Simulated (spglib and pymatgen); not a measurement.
# ScAl$_{2}$: a form to analyse

Space group Fd-3m, origin choice 1 (No. 227); a = 7.555 Å, b = 7.555 Å, c = 7.555 Å, α = 90.00°, β = 90.00°, γ = 90.00°

```json
[
 {"atom": "Sc", "site": "8b", "symmetry": "-43m", "x": "0.5000", "y": "0.5000", "z": "0.5000"},
 {"atom": "Al", "site": "16c", "symmetry": ".-3m", "x": "0.1250", "y": "0.1250", "z": "0.1250"}
]
```

### Question
List the spots of the zero-order Laue zone for the beam along [211].

### Answer
one of each Friedel pair, out to 0.75 1/Å (kinematic intensities, thin crystal, no double diffraction; above 0.5 % of the strongest):

```
hkl      g (1/Å)  d (Å)  I (%)
-------  -------  -----  -----
0 2 -2     0.374  2.671     76
1 1 -3     0.439  2.278    100
1 -3 1     0.439  2.278    100
2 -2 -2    0.458  2.181     81
3 -3 -3    0.688  1.454     34
0 4 -4     0.749  1.336     77
```

Coordinates from mp-813 of the Materials Project (computed, not measured). (spglib and pymatgen; tolerance 0.01 Å.)
